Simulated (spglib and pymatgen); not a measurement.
## EuSeO₃: a form to analyse

```
CELL_PARAMETERS angstrom
      4.43188     0.00000     0.00000
      0.00000     5.42363     0.00000
     -1.85639     0.00000     6.17693
ATOMIC_POSITIONS crystal
  Eu 0.33951 0.75000 0.70018
  Eu 0.66049 0.25000 0.29982
  Se 0.06810 0.75000 0.15279
  Se 0.93190 0.25000 0.84721
  O  0.33087 0.25000 0.88753
  O  0.66913 0.75000 0.11247
  O  0.18223 0.50954 0.33204
  O  0.81777 0.49046 0.66796
  O  0.81777 0.00954 0.66796
  O  0.18223 0.99046 0.33204
```

Q: Convert this structure to an XYZ file.

A: 
```xyz
10
Lattice="4.4319 0.0000 0.0000 0.0000 5.4236 0.0000 -1.8564 0.0000 6.1769" Properties=species:S:1:pos:R:3 pbc="T T T"
Eu     0.2049     4.0677     4.3250
Eu     2.3706     1.3559     1.8520
Se     0.0182     4.0677     0.9438
Se     2.5573     1.3559     5.2332
O     -0.1812     1.3559     5.4822
O      2.7567     4.0677     0.6947
O      0.1912     2.7636     2.0510
O      2.3843     2.6601     4.1259
O      2.3843     0.0517     4.1259
O      0.1912     5.3719     2.0510
```

Coordinates from mp-755177 of the Materials Project (computed, not measured). By spglib and pymatgen, symprec 0.01 Å.
